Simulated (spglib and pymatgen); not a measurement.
The cell below is in an arbitrary setting: basis, origin, orientation and order of atoms are not standard.

```
CELL_PARAMETERS angstrom
      2.44289    -2.99683    -3.32599
      3.87506    -4.53509    -0.88806
     -2.82547    -1.05102    -1.12826
ATOMIC_POSITIONS crystal
  Hf 0.35889 0.66574 0.96275
  Zr 0.52556 0.99907 0.62942
```

Question: Determine the space group and list the independent atoms.

Answer: Hexagonal, point group -6m2, Pearson symbol hP2; the primitive cell holds 2 atoms. Sites, in one of the equivalent choices of origin:

Space group P-6m2 (No. 187); a = b = 3.2188 Å, c = 5.1001 Å, α = β = 90.00°, γ = 120.00°

| atom | site | symmetry | x | y | z |
|---|---|---|---|---|---|
| Zr | 1e | -6m2 | 0.6667 | 0.3333 | 0.0000 |
| Hf | 1b | -6m2 | 0.0000 | 0.0000 | 0.5000 |

Structure: Materials Project mp-983459, relaxed with DFT. Analysis: spglib and pymatgen, 0.01 Å.
